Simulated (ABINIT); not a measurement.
Input and output of a self-consistent single point for BeS (F-43m, 2 atoms in the cell) (ABINIT).

Computed with PBEsol, PAW (JTH v2.0 PBE PAW, files made for PBE) (plane waves; ABINIT).

```xyz
2
Lattice="0.0000 2.3959 2.3959 2.3959 0.0000 2.3959 2.3959 2.3959 0.0000" Properties=species:S:1:pos:R:3 pbc="T T T"
Be     0.0000     0.0000     0.0000
S      3.5939     3.5939     3.5939
```

Reference input (self-consistent single point, DFT, PBE, plane waves, PAW (JTH v2.0 PBE PAW)): pseudos = [Be.GGA_PBE-JTH.xml, S.GGA_PBE-JTH.xml]; ecut = 21 Ha; pawecutdg = 42 Ha; pawxcdev = 0; ixc = 11; occopt = 1; ngkpt = 8 8 8; nshiftk = 1; shiftk = 0 0 0; potentials = JTH v2.0 PBE PAW; nband = 9; kptopt = 1. This run's input differs from it in these lines:

```diff
@@ -19,3 +19,3 @@
 pawxcdev 0
-ixc 11
+ixc -116133
 occopt 1
```

Output (repeated stretches shortened):

```
--- !BeginCycle
solver: {iscf: 17, nstep: 50, nline: 4, wfoptalg: 10, }
tolerances: {tolvrs: 1.00E-10, }
...

     iter   Etot(hartree)      deltaE(h)  residm     nres2
 ETOT  1  -24.247479622044    -2.425E+01 2.401E+01 2.154E+00
 ETOT  2  -25.069557683491    -8.221E-01 1.840E-02 1.238E+00
 ETOT  3  -25.065470262365     4.087E-03 6.384E-02 1.586E-01
 ETOT  4  -25.065240725926     2.295E-04 1.976E-02 2.375E-02
 ETOT  5  -25.065209877862     3.085E-05 2.173E-04 1.393E-03
   [... 2 lines left out ...]
 ETOT  8  -25.065212930796    -1.374E-08 1.314E-05 8.688E-08
 ETOT  9  -25.065212931024    -2.280E-10 5.573E-06 1.242E-08
 ETOT 10  -25.065212931028    -4.253E-12 2.504E-06 2.821E-10
 ETOT 11  -25.065212931030    -2.277E-12 1.116E-06 3.983E-11
 At SCF step   11       nres2   =  3.98E-11 < tolvrs=  1.00E-10 =>converged.

 Cartesian components of stress tensor (hartree/bohr^3)
  sigma(1 1)= -9.70957238E-05  sigma(3 2)=  0.00000000E+00
  sigma(2 2)= -9.70957238E-05  sigma(3 1)=  0.00000000E+00
  sigma(3 3)= -9.70957238E-05  sigma(2 1)=  0.00000000E+00

 ----iterations are completed or convergence reached----

 reduced coordinates (array xred) for    2 atoms
       0.000000000000      0.000000000000      0.000000000000
       0.750000000000      0.750000000000      0.750000000000
 cartesian forces (eV/Angstrom) at end:
    1      0.00000000000000    -0.00000000000000     0.00000000000000
    2     -0.00000000000000     0.00000000000000    -0.00000000000000
 frms,max,avg= 2.2301136E-27 3.1297845E-27   0.000E+00  0.000E+00  0.000E+00 e/A
   [... lines left out ...]
 Fermi (or HOMO) energy (hartree) =   0.18676   Average Vxc (hartree)=  -0.37768
 Fermi (or HOMO) energy (eV) =   5.08194   Average Vxc (eV)= -10.27707
   [... lines left out ...]
local_psp           : -1.02242345782508E+01
total_energy        : -2.50652107087930E+01
total_energy_eV     : -6.82059070128749E+02
...

-Cartesian components of stress tensor (GPa)         [Pressure=  2.8567E+00 GPa]
- sigma(1 1)= -2.85665434E+00  sigma(3 2)=  0.00000000E+00
- sigma(2 2)= -2.85665434E+00  sigma(3 1)=  0.00000000E+00
- sigma(3 3)= -2.85665434E+00  sigma(2 1)=  0.00000000E+00

 Calculation completed.
```

The run converged in 11 iterations. Against the reference run the pressure goes from 5.21 to 2.86 GPa and the gap on the mesh goes from 3.025 to 2.836 eV.

The starting cell comes from a database of computed structures (which also holds hypothetical and non-ambient phases and stackings), without a prior relaxation at this level. Its lattice was rescaled by a random factor within 2.5 % of one. The potentials were made for another functional than the one used.
